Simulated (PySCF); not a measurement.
Gas-phase reaction: Al(CH3)Cl2 + C3H7 (n-propyl) → AlCl2 + 2 C2H5

Computed with PySCF and rigid-rotor harmonic-oscillator thermochemistry at 1 bar. S°(298 K) at PBE0/def2-TZVP differs from the NASA 1993 table for C2H5 (+9 J/mol/K); whether the harmonic model or the table's entry is off was not settled. † marks an energy on the PBE0/def2-TZVP geometry and frequencies; other levels use their own. 6-31G* has spherical d functions here. Open shells (unrestricted): C3H7 (n-propyl) (multiplicity 2), AlCl2 (multiplicity 2), C2H5 (multiplicity 2); the rest are closed-shell singlets. B3LYP is the form with VWN-RPA correlation. No R ln 2 is added for the mirror-image form of C3H7 (n-propyl). Methyl groups turn as free rotors in Al(CH3)Cl2. Al(CH3)Cl2: computed as isolated molecules; such fragments, hydroxides, amides, oligomers or adducts are transient or little studied in the gas. The harmonic model lacks anharmonicity and excited electronic states, which grow with temperature; levels with a mode under 35 cm⁻¹ are left out. Internal rotation in C3H7 (n-propyl), C2H5 is treated as a harmonic vibration of one conformer, which makes the entropy rough.

ΔH° and ΔS° at 298 K: B3LYP/6-31G* 313 kJ, 181 J/K; BLYP/def2-TZVP† 300 kJ, 180 J/K; HF/6-31G* 232 kJ, 180 J/K.

Task: With the heat capacities included, give log10 K (1 bar) at 500, 800, 1000, 1200, 1400 K from B3LYP/6-31G*, BLYP/def2-TZVP†, HF/6-31G*.

Result: 
```json
[
 {"T (K)": "500", "B3LYP/6-31G*": "-23.2", "BLYP/def2-TZVP†": "-21.9", "HF/6-31G*": "-14.8"},
 {"T (K)": "800", "B3LYP/6-31G*": "-11.0", "BLYP/def2-TZVP†": "-10.2", "HF/6-31G*": "-5.7"},
 {"T (K)": "1000", "B3LYP/6-31G*": "-6.9", "BLYP/def2-TZVP†": "-6.3", "HF/6-31G*": "-2.7"},
 {"T (K)": "1200", "B3LYP/6-31G*": "-4.3", "BLYP/def2-TZVP†": "-3.8", "HF/6-31G*": "-0.8"},
 {"T (K)": "1400", "B3LYP/6-31G*": "-2.4", "BLYP/def2-TZVP†": "-1.9", "HF/6-31G*": "0.6"}
]
```
